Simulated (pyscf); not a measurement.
**Four-centre exchange: F–B(F)–F + Cl–Ti(Cl)(Cl)–Cl → F–B(F)–Cl + F–Ti(Cl)(Cl)–Cl**

Gas phase, singlet surface, charge 0. Bonds broken: B1–F2, Ti5–Cl6. Bonds formed: B1–Cl6, F2–Ti5. PySCF, gas phase, ωB97X-D3(BJ)/def2-SVP geometries.

Transition state (Å):

```xyz
9

B     -2.5691    -0.3148    -0.9435
F     -0.9061    -0.9163    -0.2425
F     -2.7606    -1.2626    -1.8419
F     -3.2758    -0.2812     0.1689
Ti     0.5458     0.0396    -0.7606
Cl    -1.8928     1.2630    -1.5490
Cl     2.0924    -1.1979     0.0539
Cl     0.9877     0.0454    -2.8571
Cl     0.9248     1.9382     0.1643
```

One imaginary mode, 116i cm⁻¹; descent along it reached the two sides named.

| bond | change | reactant side (Å) | saddle | product side |
|---|---|---|---|---|
| B1–F2 | breaks | 1.325 | 1.902 | 2.461 |
| Ti5–Cl6 | breaks | 2.170 | 2.8 | 3.4 |
| B1–Cl6 | forms | 3.0 | 1.820 | 1.761 |
| F2–Ti5 | forms | 3.1 | 1.814 | 1.739 |

Electronic energies relative to the separated reactants (kJ/mol):

```csv
level,barrier,reaction energy,reverse barrier
ωB97X-D3(BJ)/def2-TZVP,49.2,+48.0,1.2
PBE/def2-TZVP,59.9,+35.0,24.9
r²SCAN/def2-TZVP,52.5,+42.3,10.2
B3LYP-D3(BJ)/def2-TZVP,61.4,+50.0,11.4
PBE0-D3(BJ)/def2-TZVP,55.3,+45.6,9.6
M06-2X/def2-TZVP,60.5,+56.8,3.6
ωB97M-D3(BJ)/def2-TZVP,55.1,+41.0,14.1
HF/def2-TZVP,107.7,+50.7,57.0
```

With ωB97M-D3(BJ)/def2-TZVP energies and thermal terms (ideal gas, 1 atm, RRHO with modes under 100 cm⁻¹ raised to 100, one conformer, R ln 2 for chiral ones without a mode under 150 cm⁻¹), in kJ/mol:

```json
[
 {"T (K)": "298", "ΔH‡": "54.3", "ΔG‡": "101.1", "ΔH": "+39.2", "ΔG": "+33.0"},
 {"T (K)": "600", "ΔH‡": "57.6", "ΔG‡": "147.2", "ΔH": "+39.6", "ΔG": "+26.6"},
 {"T (K)": "900", "ΔH‡": "60.7", "ΔG‡": "191.4", "ΔH": "+39.9", "ΔG": "+20.0"},
 {"T (K)": "1200", "ΔH‡": "63.6", "ΔG‡": "234.5", "ΔH": "+40.1", "ΔG": "+13.3"}
]
```

This is the saddle that the search found; another between the same sides may lie lower.
